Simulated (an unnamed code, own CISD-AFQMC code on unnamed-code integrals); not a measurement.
H4AlNSi, SMILES `N[Si][AlH2]` (excited triplet) (charge 0, multiplicity 3). This triplet is an excited state, 0.79 eV above the relaxed singlet at the level frozen-core CCSD(T)/cc-pVTZ // PBE0-D3(BJ)/def2-TZVP (unnamed code).

Cartesian coordinates (Å):
SMILES: N[Si][AlH2]
```xyz
7

N     -1.7621    -0.3937     0.1513
Si    -0.1943    -1.0089    -0.1434
Al     1.7679     0.3328    -0.1558
H     -1.9614     0.5814     0.3095
H     -2.5867    -0.9695     0.1798
H      3.1180    -0.4340    -0.4559
H      1.6186     1.8918     0.1144
```
Charge 0, spin multiplicity 3.

Frozen-core correlation energies in cc-pVDZ at a geometry from PBE0-D3(BJ)/def2-TZVP, on an HF energy of -587.58090 Ha (<S^2> = 2.02). Wave-function levels are from the unnamed code, the walk from an own CISD-AFQMC code on the unnamed code integrals (time step 0.005/Ha, trial state from CCSD amplitudes, largest double 0.05).

```
level    correlation energy (mHa)
-------  ------------------------
MP2                        -302.4
CCSD                       -344.9
CCSD(T)                    -354.7
```

What correlation energy does phaseless AFQMC give, and where does it lie among these levels?

-356.8 ± 0.4 mHa (one standard error). AFQMC minus each level: MP2 -54.4 mHa, CCSD -11.8 mHa, CCSD(T) -2.1 mHa.
